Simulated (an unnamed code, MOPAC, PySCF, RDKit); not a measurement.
CH5NSe (SMILES C[Se]N) and CH4 (SMILES C) are pulled apart as rigid monomers along the line of their centres of mass, from the B3LYP-D3(BJ)/def2-TZVP minimum. Starting geometry (charge 0, multiplicity 1):
```
atom    x (Å)    y (Å)    z (Å)
----  -------  -------  -------
C     -1.5147  -0.5755  -0.8686
Se    -1.0160  -0.3729   1.0252
N      0.7173  -1.0390   1.0469
H     -1.4872  -1.6245  -1.1563
H     -2.5343  -0.2007  -0.9625
H     -0.8530   0.0149  -1.4988
H      0.7408  -2.0110   0.7644
H      1.3270  -0.4958   0.4482
C      0.0559  -0.0385   4.5918
H     -0.2024   0.9951   4.3635
H      0.6093  -0.0756   5.5298
H     -0.8574  -0.6252   4.6858
H      0.6644  -0.4451   3.7854
```

Interaction energies with rigid monomers; basis-set methods are counterpoise corrected unless marked otherwise.

Rows in 6-31G* carry no dispersion term and start afresh at each structure (6-31G* with six Cartesian d functions); the Pople sets are all-electron and without relativity. MP2/6-31G* freezes PySCF's default core, which leaves 3d correlated. The state that PM6 reach isn't checked.

Programs: unnamed code (Gaussian basis) for Hartree–Fock, density functionals and correlated methods; MOPAC for PM6 (differences of heats of formation); PySCF for 6-31G* rows; RDKit for the force fields.

| N3···H13 (Å) | UFF (kcal/mol) | PM6 (kcal/mol) | B3LYP/def2-TZVPPD (kcal/mol) | wB97X-V/def2-TZVPPD (kcal/mol) | MP2/6-31G* (kcal/mol) |
|---|---|---|---|---|---|
| 2.53 | 0.31 | 1.02 | 1.34 | -0.57 | 0.75 |
| 2.80 | -0.72 | 0.08 | 0.43 | -1.05 | -0.13 |
| 3.21 | -0.73 | -0.18 | 0.09 | -0.89 | -0.36 |
| 3.90 | ___ | ___ | 0.05 | -0.40 | -0.21 |
| 5.00 | -0.12 | -0.02 | 0.02 | -0.10 | -0.06 |

**Question.** What belongs in the gaps?

**Answer.** 
- 3.90, UFF (kcal/mol): -0.37
- 3.90, PM6 (kcal/mol): -0.09

The unnamed code is a program for electronic structure.
